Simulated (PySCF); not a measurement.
Gas-phase reaction: 3 VOF3 + 3 F2 = 3 VF5 + O3

Energies from PySCF, thermal terms from the rigid-rotor harmonic-oscillator model, ideal gas at 1 bar. † marks an energy on the PBE0/def2-TZVP geometry and frequencies; other levels use their own. 6-31G* has spherical d functions here. All species are closed-shell singlets. B3LYP is the form with VWN-RPA correlation. The harmonic model lacks anharmonicity and excited electronic states, which grow with temperature; levels with a mode under 35 cm⁻¹ are left out. Strong static correlation: O3. Soft modes under 120 cm⁻¹ make the harmonic entropy rough for VF5.

ΔH° and ΔS° at 298 K: B3LYP/6-31G* -640 kJ, -304 J/K; B3LYP/def2-TZVP† -615 kJ, -303 J/K; HF/6-31G* -426 kJ, -312 J/K.

Problem. With the heat capacities included, give log10 K (1 bar) at 800, 1200, 1400, 1600, 1800 K from B3LYP/6-31G*, B3LYP/def2-TZVP†, HF/6-31G*.

Solution. 
```csv
T (K),B3LYP/6-31G*,B3LYP/def2-TZVP†,HF/6-31G*
800,26.2,24.6,11.8
1200,12.5,11.4,2.8
1400,8.6,7.7,0.2
1600,5.8,5.0,-1.7
1800,3.5,2.8,-3.1
```
